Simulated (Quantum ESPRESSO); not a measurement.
Habitual settings against a tight run: SnS (F-43m, 2 atoms in the cell)

Self-consistent single point.

```yaml
crystal:
  lattice:
    - [0.00000, 3.26514, 3.26514]
    - [3.26514, 0.00000, 3.26514]
    - [3.26514, 3.26514, 0.00000]
  atoms:
    - { symbol: Sn, position: [0.00000, 0.00000, 0.00000] }
    - { symbol: S, position: [0.75000, 0.75000, 0.75000] }
```

Computed with LDA (PZ), GBRV 1.5 ultrasoft (LDA) pseudopotentials (plane waves; Quantum ESPRESSO).

Base settings: ecutwfc = 40 Ry; ecutrho = 200 Ry; occupations = smearing; smearing = fd; degauss = 0.0073499 Ry; potentials = {Sn: sn_lda_v1.4.uspp.F.UPF, S: s_lda_v1.4.uspp.F.UPF}; K_POINTS = automatic 6 6 6 0 0 0; conv_thr = 1e-10 Ry.

Tight run (finer mesh or higher cutoff; not a proven limit): ecutwfc: 40 Ry → 56 Ry; ecutrho: 200 Ry → 280 Ry; conv_thr: 1e-10 Ry → 7.3e-11 Ry; K_POINTS: automatic 6 6 6 0 0 0 → automatic 9 9 9 0 0 0. It gave Fermi level (on the code's own zero) 4.57 eV; pressure -3.34 GPa.

Quick runs, as changes from the base:
- A: the base itself
- B: ecutwfc: 40 Ry → 20 Ry; ecutrho: 200 Ry → 100 Ry; degauss: 0.0073499 Ry → 0.0147 Ry; K_POINTS: automatic 6 6 6 0 0 0 → automatic 4 4 4 0 0 0
- C: ecutwfc: 40 Ry → 20 Ry; ecutrho: 200 Ry → 100 Ry; K_POINTS: automatic 6 6 6 0 0 0 → automatic 8 8 8 1 1 1
- D: ecutwfc: 40 Ry → 24 Ry; ecutrho: 200 Ry → 120 Ry; pseudopotentials: {Sn: sn_lda_v1.4.uspp.F.UPF, S: s_lda_v1.4.uspp.F.UPF} → {Sn: sn_pbesol_v1.4.uspp.F.UPF, S: s_pbesol_v1.4.uspp.F.UPF}; K_POINTS: automatic 6 6 6 0 0 0 → automatic 3 3 3 0 0 0 [PBEsol]
- E: ecutwfc: 40 Ry → 24 Ry; ecutrho: 200 Ry → 120 Ry; smearing: fd → cold; degauss: 0.0073499 Ry → 0.0147 Ry; conv_thr: 1e-10 Ry → 7.3e-06 Ry; pseudopotentials: {Sn: sn_lda_v1.4.uspp.F.UPF, S: s_lda_v1.4.uspp.F.UPF} → {Sn: sn_pbesol_v1.4.uspp.F.UPF, S: s_pbesol_v1.4.uspp.F.UPF}; K_POINTS: automatic 6 6 6 0 0 0 → automatic 6 6 6 1 1 1 [PBEsol]
- F: degauss: 0.0073499 Ry → 0.019992 Ry; conv_thr: 1e-10 Ry → 7.3e-06 Ry; K_POINTS: automatic 6 6 6 0 0 0 → automatic 4 4 4 0 0 0

Energies are extrapolated to zero smearing width, which holds to low order in the width alone (under cold and Methfessel-Paxton smearing the free energy itself is taken).

Dashes: energy of D, E, another energy zero.

† marks runs with another functional, U, potentials or spin treatment: their distance from the tight run is not a convergence error alone.

The count of work is k-points × plane waves × bands × iterations; it is no time. 

The starting cell comes from a database of computed structures (which also holds hypothetical and non-ambient phases and stackings), without a prior relaxation at this level. In the base run, with a pressure of about -3 GPa the cell is away from its equilibrium volume at this level. The run gives no clean gap (levels at the Fermi energy touch, overlap or are partly filled at this smearing), which alone does not show that the compound is a metal.

```csv
run,energy less tight (meV/atom),pressure less tight (GPa),count of work / tight
A,68.0,0.32,0.28
B,1438.5,-6.84,0.049
C,1440.4,-6.43,0.33
D†,–,-9.53,0.032
E†,–,-8.31,0.13
F,63.5,-0.82,0.081
```

Among the runs at the tight run's level, the energy misses run from 63.5 to 1440.4 meV/atom.
